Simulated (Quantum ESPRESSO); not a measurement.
```xyz
10
Lattice="0.0000 4.4266 4.4266 4.4266 0.0000 4.4266 4.4266 4.4266 0.0000" Properties=species:S:1:pos:R:3 pbc="T T T"
Rb     2.2133     2.2133     2.2133
Rb     6.6399     6.6399     6.6399
Li     4.4266     4.4266     4.4266
Bi     0.0000     0.0000     0.0000
F      4.4266     4.4266     2.2798
F      4.4266     4.4266     6.5734
F      2.2798     4.4266     4.4266
F      6.5734     4.4266     4.4266
F      4.4266     2.2798     4.4266
F      4.4266     6.5734     4.4266
```
The cell comes from the Materials Project (a computed structure). It is Rb2LiBiF6 in Fm-3m; whether this form has been observed was not checked. Stability against distortions was not tested.

A lattice sum over point charges, one formal value an element (Rb +1, Li +1, Bi +3, F -1), with no Sternheimer factor, costs far less than a self-consistent run. Taken along the main axis of each site's self-consistent tensor, it gives:

| site | V along that axis, point charges (a.u.) |
|---|---|
| F (atoms 5, 6, 7, 8, 9, 10) | 0.068 |

How do the values of a PBE PAW density (pw.x of a modified build of Quantum ESPRESSO, JTH datasets) with the all-electron reconstruction of Petrilli and co-workers compare?


| site | Vzz, PAW (a.u.) | PAW over point charges |
|---|---|---|
| F | 0.566 | 8.3 |
  Cores are frozen. Against all-electron runs on small test molecules, this scheme's |Vzz| missed by −6 to +4 % (−29 % in KF) on F.
